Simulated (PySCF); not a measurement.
Gas-phase reaction: 2 HBr + O2 ⇌ 2 HOBr

Computed with PySCF and rigid-rotor harmonic-oscillator thermochemistry at 1 bar. † marks an energy on the PBE0/def2-TZVP geometry and frequencies. MP2 and CCSD(T) freeze the core. Open shells (unrestricted): O2 (multiplicity 3); the rest are closed-shell singlets. Br: all electrons, no relativistic terms. MP2 isn't extrapolated to the basis-set limit. CCSD(T) isn't extrapolated to the basis-set limit.

PBE0/def2-SVP† gives ΔH°(298 K) = 27 kJ.

### Question
What do PBE/def2-TZVP†, MP2/def2-TZVPP†, CCSD(T)/def2-SVP† give?

### Answer
PBE/def2-TZVP†: -27 kJ; MP2/def2-TZVPP†: -43 kJ; CCSD(T)/def2-SVP†: 40 kJ. For scale, ΔH°(298 K) is 27 kJ at this level, -34 kJ at ωB97M-V/def2-TZVP†, and runs from -349 to 106 kJ over the 20 levels computed.
